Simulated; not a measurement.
## Tc of SrAgB in the AlB2 type from its phonons

Wanted: λ, ω_log and Tc of SrAgB in the AlB2 type. The cell shown first is a relaxed one, from steps not shown here.

Calculated with an electronic-structure code; DFT PBE, scalar-relativistic, plane waves, PAW.

The structure was built from a prototype and need not be the compound's stable phase.

## 1. The cell after earlier relaxation steps

Symmetry: P-6m2, No. 187, hexagonal system. The conventional cell has a = 4.019 Å, b = 4.019 Å, c = 4.510 Å, α = 90.00°, β = 90.00°, γ = 120.00°. Nearest to Sr lie 6 B at 3.24 Å and 6 Ag at 3.24 Å. Nearest to B lie 3 Ag at 2.32 Å and 6 Sr at 3.24 Å. Ag has 3 B at 2.32 Å and 6 Sr at 3.24 Å nearest. Farther neighbours are not listed.

## 2. Coupling and resistivity: q 3×3×2, k 6×6×6, scattering 12×12×8

The run that gives the couplings also evaluates McMillan's and Allen and Dynes's formulas and, where asked, the Eliashberg equations, over a range of μ*.

Input file input.yaml:

```yaml
crystal:
  lattice:
    - [4.0188416438, -2.6053e-06, 0.0]
    - [-2.0094185657, 3.48042026, 0.0]
    - [0.0, 0.0, 4.5102671011]
  atoms:
    - { symbol: Sr, position: [0.0, 0.0, 0.0] }
    - { symbol: B, position: [0.3333333333, 0.6666666667, 0.5] }
    - { symbol: Ag, position: [0.6666666667, 0.3333333333, 0.5] }
kpoints:
  mp_grid: { grid: [6, 6, 6] }
hamiltonian:
  xc: pbe
scf:
  occupations: { method: methfessel_paxton, width: 0.2 }
output:
  eigenvalues: true
phonons:
  method: dfpt
  qmesh: [3, 3, 2]
  temperatures: { t_max: 1000, t_step: 50 }
  qpath:
    path:
      - [[0.0, 0.0, 0.0], [0.5, 0.0, 0.0], [0.33333333, 0.33333333, 0.0], [0.0, 0.0, 0.0], [0.0, 0.0, 0.5], [0.5, 0.0, 0.5], [0.33333333, 0.33333333, 0.5], [0.0, 0.0, 0.5]]
      - [[0.5, 0.0, 0.5], [0.5, 0.0, 0.0]]
      - [[0.33333333, 0.33333333, 0.5], [0.33333333, 0.33333333, 0.0]]
    npoints: 10
  electrical_resistivity:
    mesh: [12, 12, 8]
    temperatures: [20.0, 50.0, 77.0, 100.0, 150.0, 200.0, 300.0, 400.0, 600.0, 800.0]
  superconductivity: { mesh: [12, 12, 8] }
```

Started as:

```bash
$ dft run input.yaml --threads 4 --pin off --max-ram 10240MiB --backend cpu --events-out ev --progress --plain --runs-dir out
```

Numbers of over 12 decimals in the logs are rounded to 6 here.

The program printed:

```text
Warning: phonons: the dynamical matrix that this run interpolates holds no multipole term above the dipole-dipole one, and a site of this crystal is no centre of inversion, so its interpolated transverse optical and acoustic branches and sound speeds can stay off near Gamma, and the density of states and the thermodynamics with them. What a run solves at a wave vector of phonons.qpoints, Gamma apart, where the deck admits one, is free of this, and under fd what a larger phonons.supercell samples
Engine: dft, aarch64-unknown-linux-gnu
Pseudopotentials: kind: paw
Pseudopotential: Sr, paw, valence charge 10, recommended cutoff 420 eV (normal), Sr.paw
Pseudopotential: B, paw, valence charge 3, recommended cutoff 420 eV (normal), B.paw
Pseudopotential: Ag, paw, valence charge 19, recommended cutoff 420 eV (normal), Ag.paw
Functional definition: PBE
  parameter kappa = 0.804
  parameter beta = 0.066725
  exchange = pbe_x(kappa = kappa, mu = beta*pi^2/3)
  correlation = pbe_c(beta = beta)
Crystal: 3 atoms, lattice volume = 63.086 Å³
Basis set: ecut = 420 eV, 1239 PW (Γ), exchange–correlation on 54×54×64 points (8 copies of the dense FFT grid, shifted against one another)
Bands: 20, of which v1, the nominal top of the filled ones, is band 16 counted from 1 (15 counted from 0)
Symmetry: 12 space group operations
k-points: 28 of 216 (time reversal used)
Non-local potential: Sr, projectors of the file, l = 0: 3, l = 1: 2, l = 2: 2
Non-local potential: B, projectors of the file, l = 0: 2, l = 1: 2, l = 2: 1
Non-local potential: Ag, projectors of the file, l = 0: 3, l = 1: 2, l = 2: 2, l = 3: 1
PAW form: soft (Blöchl's): semilocal exchange-correlation on the pseudo side does not see the compensation charge
PAW one-centre angular grid: Sr, 110 points (default); XC on 64 Gauss nodes
PAW one-centre angular grid: B, 110 points (default); XC on 64 Gauss nodes
PAW one-centre angular grid: Ag, 590 points (default); XC on 64 Gauss nodes
Initial density: superposition of atomic densities (neutral atoms: chi_scale 0, normalization atom), corrected by the library's trained network
Initial wavefunctions: pseudopotential atomic-orbital guess
Functional: x = pbe(κ = 0.804, μ = 0.219515), c = pbe(β = 0.066725)
SCF iter   1: F=—  HF=-11289.652862 eV  |F-HF|=—  |Δ(HF+E_count)|=         —  Δρ=2.74e-3  dr2=5.90e-3  ethr=1.77e-3  ⟨swp⟩=6.1  Hψ=2984  notcnv=0
preconditioner: auto → Kerker (q_TF=auto, 2.436 Å⁻¹)  [metal: Δε(μ)=0.055 eV  Ē_g=10.730 eV  σ=0.200 eV  W_gap=0.22  n_scr=20 (ndim 8)  ℏωp=21.9 eV  f_vac=0.000  D(μ)=1.69/eV (n_scr^D=8)]
SCF iter   2: F=—  HF=-11289.654518 eV  |F-HF|=—  |Δ(HF+E_count)|=   1.66e-3  S|Δr|=    0.00e0  Δρ=1.74e-3  dr2=4.06e-3  ethr=1.84e-5  ⟨swp⟩=2.1  Hψ=980  notcnv=0
SCF iter   3: F=—  HF=-11289.654121 eV  |F-HF|=—  |Δ(HF+E_count)|=   3.97e-4  S|Δr|=    0.00e0  Δρ=1.01e-3  dr2=1.46e-3  ethr=1.27e-5  ⟨swp⟩=1.0  Hψ=556  notcnv=0
SCF iter   4: F=—  HF=-11289.653856 eV  |F-HF|=—  |Δ(HF+E_count)|=   2.66e-4  S|Δr|=    0.00e0  Δρ=2.98e-4  dr2=6.47e-5  ethr=4.57e-6  ⟨swp⟩=2.0  Hψ=778  notcnv=0
SCF iter   5: F=—  HF=-11289.653854 eV  |F-HF|=—  |Δ(HF+E_count)|=   1.12e-6  S|Δr|=    0.00e0  Δρ=1.55e-4  dr2=1.78e-5  ethr=2.02e-7  ⟨swp⟩=2.5  Hψ=830  notcnv=0
SCF iter   6: F=—  HF=-11289.653846 eV  |F-HF|=—  |Δ(HF+E_count)|=   8.47e-6  S|Δr|=    0.00e0  Δρ=2.87e-5  dr2=9.39e-7  ethr=5.56e-8  ⟨swp⟩=2.1  Hψ=741  notcnv=0
SCF iter   7: F=—  HF=-11289.653851 eV  |F-HF|=—  |Δ(HF+E_count)|=   4.58e-6  S|Δr|=    0.00e0  Δρ=8.08e-6  dr2=6.94e-8  ethr=2.93e-9  ⟨swp⟩=2.4  Hψ=824  notcnv=0
SCF iter   8: F=—  HF=-11289.653851 eV  |F-HF|=—  |Δ(HF+E_count)|=  5.22e-10  S|Δr|=    0.00e0  Δρ=3.61e-6  dr2=1.20e-8  ethr=2.17e-10  ⟨swp⟩=2.7  Hψ=993  notcnv=0
SCF iter   9: F=—  HF=-11289.653851 eV  |F-HF|=—  |Δ(HF+E_count)|=   2.06e-9  S|Δr|=    0.00e0  Δρ=7.83e-7  dr2=8.89e-10  ethr=3.75e-11  ⟨swp⟩=2.1  Hψ=750  notcnv=0
SCF iter  10: F=—  HF=-11289.653851 eV  |F-HF|=—  |Δ(HF+E_count)|=  2.09e-10  S|Δr|=    0.00e0  Δρ=1.35e-7  dr2=1.02e-11  ethr=2.78e-12  ⟨swp⟩=2.0  Hψ=797  notcnv=0
[...]
SCF 1 converged in 11 iterations: F = -11289.653851 eV  dr2 = 3.29e-13
  greatest PAW one-centre occupation: 1.001 electrons in one spin orbital (limit 2), on the Ag atom at site 2 (counted from 0), in its partial waves of l = 0
Initial density: read from a saved state, or passed on in memory by an earlier SCF of this step, an earlier step, the calling program or the single point that the run made first
[...]
eigensolver tolerance schedule: the retry pair's looser diagonalisation over-reported the residual by 210270.48 of it (diagonalisation noise at an unbounded share of the residual, at the tolerance the schedule requests for it); recorded, not acted on — ethr = c·dr2/N_el stays at c = 1.0e-1
preconditioner: auto → Kerker (q_TF=auto, 2.436 Å⁻¹)  [metal: Δε(μ)=0.057 eV  Ē_g=10.741 eV  σ=0.200 eV  W_gap=0.23  n_scr=20 (ndim 8)  ℏωp=21.9 eV  f_vac=0.000  D(μ)=1.85/eV (n_scr^D=20)]
[...]
SCF 2 converged in 9 iterations: F = -11289.653851 eV  dr2 = 8.07e-12
phonons: the bands overlap, so this run is a metal and interpolates without the dipole-dipole term. If the crystal is really an insulator or semiconductor, its LO-TO splitting is missing
NSCF: frozen V_eff on 28 k-points
NSCF: frozen V_eff on 80 k-points
DFPT response loops at q = (0, 0, 0) (fractional): preconditioner auto → Kerker (q_TF=auto, 2.436 Å⁻¹) (partly filled bands, converged f_vac=0.000); β = 1.00, the filter's whole step (`scf.mixing.beta` (0.50) is not read by the response loops under this deck's `scf.mixing.preconditioner`; to damp them name `kerker` or `kerker_dos`, under which they read `scf.mixing.beta`, and type it under 1.00, their step now; both keys bind the ground state too); Broyden in place of MSR1
NSCF: frozen V_eff on 160 k-points
DFPT response loops at q = (0, 0, -0.5) (fractional): mixed as the last ones told, above
NSCF: frozen V_eff on 288 k-points
DFPT response loops at q = (0, 0.333333, 0) (fractional): mixed as the last ones told, above
NSCF: frozen V_eff on 288 k-points
DFPT response loops at q = (0, 0.333333, -0.5) (fractional): mixed as the last ones told, above
NSCF: frozen V_eff on 288 k-points
DFPT response loops at q = (0.333333, 0.333333, 0) (fractional): mixed as the last ones told, above
NSCF: frozen V_eff on 288 k-points
DFPT response loops at q = (0.333333, 0.333333, -0.5) (fractional): mixed as the last ones told, above
[...]
150.00      3.3120e1              no      1.8031e1      1.8031e1      6.3299e1        3.6231e1          3.2484e1
    200.00      4.7725e1              no      2.5991e1      2.5991e1      9.1193e1        5.1787e1          4.6745e1
    300.00      7.6204e1              no      4.1490e1      4.1490e1      1.4563e2        8.2270e1          7.4603e1
    400.00      1.0382e2              no      5.6406e1      5.6405e1      1.9866e2        1.1191e2          1.0168e2
    600.00      1.5595e2              no      8.4372e1      8.4372e1      2.9910e2        1.6812e2          1.5300e2
    800.00      2.0320e2              no      1.0981e2      1.0981e2      3.8998e2        2.1993e2          1.9994e2
  mean free path at 20 K (of a tensor a third of its trace): 628 nm by what each carries, 467 by the Fermi surface alone
  Hall coefficient in a weak field at 20 K (a third of the trace): 2.125e-10 m³/C (how far it moves between the two finest meshes is not known); by each state's relaxation time: 2.282e-10 m³/C; by a constant relaxation time: 1.807e-10 m³/C
  mean free path at 50 K (of a tensor a third of its trace): 33.9 nm by what each carries, 28.7 by the Fermi surface alone
  Hall coefficient in a weak field at 50 K (a third of the trace): 1.744e-10 m³/C (how far it moves between the two finest meshes is not known); by each state's relaxation time: 1.688e-10 m³/C; by a constant relaxation time: 1.795e-10 m³/C
  mean free path at 77 K (of a tensor a third of its trace): 13.3 nm by what each carries, 11.6 by the Fermi surface alone
  Hall coefficient in a weak field at 77 K (a third of the trace): 1.762e-10 m³/C (how far it moves between the two finest meshes is not known); by each state's relaxation time: 1.551e-10 m³/C; by a constant relaxation time: 1.790e-10 m³/C
  mean free path at 100 K (of a tensor a third of its trace): 8.44 nm by what each carries, 7.47 by the Fermi surface alone
  Hall coefficient in a weak field at 100 K (a third of the trace): 1.769e-10 m³/C (how far it moves between the two finest meshes is not known); by each state's relaxation time: 1.510e-10 m³/C; by a constant relaxation time: 1.787e-10 m³/C
  mean free path at 150 K (of a tensor a third of its trace): 4.63 nm by what each carries, 4.15 by the Fermi surface alone
  Hall coefficient in a weak field at 150 K (a third of the trace): 1.763e-10 m³/C (how far it moves between the two finest meshes is not known); by each state's relaxation time: 1.481e-10 m³/C; by a constant relaxation time: 1.783e-10 m³/C
  mean free path at 200 K (of a tensor a third of its trace): 3.19 nm by what each carries, 2.88 by the Fermi surface alone
  Hall coefficient in a weak field at 200 K (a third of the trace): 1.750e-10 m³/C (how far it moves between the two finest meshes is not known); by each state's relaxation time: 1.468e-10 m³/C; by a constant relaxation time: 1.778e-10 m³/C
  mean free path at 300 K (of a tensor a third of its trace): 1.99 nm by what each carries, 1.80 by the Fermi surface alone
  Hall coefficient in a weak field at 300 K (a third of the trace): 1.712e-10 m³/C (how far it moves between the two finest meshes is not known); by each state's relaxation time: 1.438e-10 m³/C; by a constant relaxation time: 1.763e-10 m³/C
  mean free path at 400 K (of a tensor a third of its trace): 1.47 nm by what each carries, 1.32 by the Fermi surface alone
  Hall coefficient in a weak field at 400 K (a third of the trace): 1.656e-10 m³/C (how far it moves between the two finest meshes is not known); by each state's relaxation time: 1.394e-10 m³/C; by a constant relaxation time: 1.740e-10 m³/C
  mean free path at 600 K (of a tensor a third of its trace): 0.994 nm by what each carries, 0.884 by the Fermi surface alone
  Hall coefficient in a weak field at 600 K (a third of the trace): 1.517e-10 m³/C (how far it moves between the two finest meshes is not known); by each state's relaxation time: 1.287e-10 m³/C; by a constant relaxation time: 1.690e-10 m³/C
  mean free path at 800 K (of a tensor a third of its trace): 0.783 nm by what each carries, 0.679 by the Fermi surface alone
  Hall coefficient in a weak field at 800 K (a third of the trace): 1.382e-10 m³/C (how far it moves between the two finest meshes is not known); by each state's relaxation time: 1.187e-10 m³/C; by a constant relaxation time: 1.644e-10 m³/C
  the resistivity times a path that all electrons share, by the Fermi surface of the deck's mesh alone (a third of the trace): 1.169e-15 Ω·m²
  not converged in the mesh (λ; λ_tr; the resistivity at 20 K by 28.88 %; the resistivity at 50 K by 15.00 %; the resistivity at 77 K by 12.49 %; the resistivity at 100 K by 11.55 %; the resistivity at 150 K by 10.88 %; the resistivity at 200 K by 10.95 %; the resistivity at 300 K by 11.36 %; the resistivity at 400 K by 11.41 %; the resistivity at 600 K by 11.10 %; the resistivity at 800 K by 13.07 %): between neighb [...]
  vibrations of 18 cells: unjudged by the run; compare a larger repeat
  the changes of the potential over all sites missed a rigid shift's by 0.00 % (the site terms' by 0.03 %)
  at the force constants' own smearing the fine mesh and the k-points of their solves give squared frequencies that differ by 66.1 % of the larger at the most, at (0.3333, 0.3333, -0.5)
--- Superconductivity: potentials and phonons of a 3×3×2 supercell ---
           mesh         λ    ħω_log (meV)  μ* declared at (meV)
        12×12×8    1.1401          14.462               19.582
          6×6×4    1.0553          15.184               20.061
  λ by the species' shares of the modes' patterns: Sr 0.2819, B 0.5392, Ag 0.3191
  with the Fermi level up to 43.6 meV (the hardest mode) off, states and modes as they are: density of states 1.3233 to 1.4691 /eV of one spin and cell, λ 1.1401 to 1.1727
  transition temperature on the deck's mesh (K), isotropic and anisotropic, restricted to the Fermi surface (FSR) and over the full bandwidth (FBW), and the last with the density of states resolved in a narrower window:
        μ*   McMillan   Allen–Dynes      iso. FSR      iso. FBW    aniso. FSR    aniso. FBW  narrow window
      0.08     15.223        16.727        16.196        16.312        17.308        17.352         17.373
      0.10     14.079        15.334        14.609        14.701        15.751        15.782         15.801
      0.12     12.948        13.995        13.102        13.176        14.270        14.292         14.309
      0.13     12.387        13.344        12.379        12.446        13.558        13.577         13.592
      0.14     11.832        12.706        11.677        11.738        12.866        12.883         12.896
      0.16     10.735        11.464        10.336        10.390        11.540        11.557         11.564
      0.20      8.620         9.120         7.915         7.964         9.126         9.152          9.147
  isotope coefficients −∂ln Tc/∂ln M under μ* = 0.13, the force constants as they are, of the isotropic transitions restricted to the Fermi surface and over the full bandwidth: Sr 0.061 and 0.062, B 0.294 and 0.298, Ag 0.096 and 0.096
  gaps at the Fermi level over the full bandwidth under μ* = 0.1, 3.945 K: 1.666 to 3.735 meV
  gaps at the Fermi level over the full bandwidth under μ* = 0.13, 3.394 K: 1.342 to 3.204 meV
  gaps at the Fermi level over the full bandwidth under μ* = 0.16, 2.889 K: 1.064 to 2.721 meV
  not converged in the mesh (λ, the transition temperature): between neighbouring meshes, the two finest first, λ moves by 7.44 % and the anisotropic transition temperature over the full bandwidth at μ* = 0.13 by 8.49 %; converged means that the two finest part by at most 2.00 % and 5.00 %
  vibrations of 18 cells: unjudged by the run; compare a larger repeat
  the changes of the potential over all sites missed a rigid shift's by 0.00 % (the site terms' by 0.03 %)
  at the force constants' own smearing the fine mesh and the k-points of their solves give squared frequencies that differ by 66.1 % of the larger at the most, at (0.3333, 0.3333, -0.5)
[key lines of the parts left out:]
SCF converged after 11 iterations
Free energy (F): -11289.653851 eV
Fermi energy:    10.252888 eV
```

It took 8.1 min on 4 threads of Arm Neoverse V1, shared host; peak memory 3.9 GiB.

In the SCF lines HF is the Harris–Foulkes energy and dr2 the Hartree energy of the density residual, in eV; the loop may stop once dr2 is under the threshold and the program's other checks hold. Hψ counts applications of the Hamiltonian.

This step gave:

```
volume per atom                                                                : 21.03 Å³
metallic on mesh                                                               : yes
gap on the k-mesh                                                              : 0 eV
zero point energy                                                              : 0.08796 eV/cell
share of imaginary modes in the plain interpolation between solved wavevectors : 0
highest frequency, solved or plainly interpolated                              : 345.2 cm⁻¹
Debye temperature (second moment)                                              : 340 K
resistivity at 300 K                                                           : 76.2 μΩ cm, mean of the axes
coupling constant λ                                                            : 1.14
density of states at the Fermi level                                           : 1.352 states/eV a spin and cell
log mean phonon energy ħω_log                                                  : 14.46 meV
transport coupling constant λ_tr                                               : 1.455, 1.455, 1.143 (xx, yy, zz)
Drude plasma energy                                                            : 6.037, 6.037, 2.966 eV (xx, yy, zz)
resistivity times mean free path                                               : 8.697, 8.697, 17.68 × 10⁻¹⁶ Ω m² (xx, yy, zz)
second-moment phonon energy ħω₂                                                : 19.58 meV
```

Transition temperatures:

```tsv
μ*	McMillan Tc (K)	Allen–Dynes Tc (K)	isotropic Fermi-surface Tc (K)	isotropic full bandwidth Tc (K)	anisotropic Fermi-surface Tc (K)	anisotropic full bandwidth Tc (K)	anisotropic narrow window Tc (K)
0.08	15.2	16.7	16.2	16.3	17.3	17.4	17.4
0.1	14.1	15.3	14.6	14.7	15.8	15.8	15.8
0.12	12.9	14	13.1	13.2	14.3	14.3	14.3
0.13	12.4	13.3	12.4	12.4	13.6	13.6	13.6
0.14	11.8	12.7	11.7	11.7	12.9	12.9	12.9
0.16	10.7	11.5	10.3	10.4	11.5	11.6	11.6
0.2	8.62	9.12	7.91	7.96	9.13	9.15	9.15
```

[end of part 1 of 2]

[Logs are printed without paths, hosts, clocks, repeated set-up lines and the standing remarks that a program may print on its own settings, such as how far it seeks lower states.]

[Hosts, paths, dates, database ids (printed as entryN), source tags and the programs' standing remarks are cut or masked in the printed files.]
